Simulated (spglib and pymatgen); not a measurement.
Here is the system:

```yaml
crystal:
  lattice:
    - [7.21174, 0.00000, 0.00000]
    - [-3.60587, 6.24555, 0.00000]
    - [0.00000, 0.00000, 5.53951]
  atoms:
    - { symbol: Ho, position: [0.16691, 0.33382, 0.25000] }
    - { symbol: Ho, position: [0.83309, 0.66618, 0.75000] }
    - { symbol: Ho, position: [0.83309, 0.16691, 0.75000] }
    - { symbol: Ho, position: [0.16691, 0.83309, 0.25000] }
    - { symbol: Ho, position: [0.66618, 0.83309, 0.25000] }
    - { symbol: Ho, position: [0.33382, 0.16691, 0.75000] }
    - { symbol: Er, position: [0.33333, 0.66667, 0.75000] }
    - { symbol: Er, position: [0.66667, 0.33333, 0.25000] }
```

Q: Find the space group, the conventional cell and the occupied Wyckoff positions.

A: Hexagonal, point group 6/mmm, Pearson symbol hP8; the primitive cell holds 8 atoms. Sites, in one of the equivalent choices of origin:

Space group P6₃/mmc (No. 194); a = 7.2117 Å, b = 7.2117 Å, c = 5.5395 Å, α = 90.00°, β = 90.00°, γ = 120.00°

| atom | site | symmetry | x | y | z |
|---|---|---|---|---|---|
| Ho | 6h | mm2 | 0.1669 | 0.3338 | 0.2500 |
| Er | 2d | -6m2 | 0.6667 | 0.3333 | 0.2500 |

The structure is the DFT-relaxed one (GGA, GGA+U or r2SCAN) of Materials Project entry mp-1184718. By spglib and pymatgen, symprec 0.01 Å.
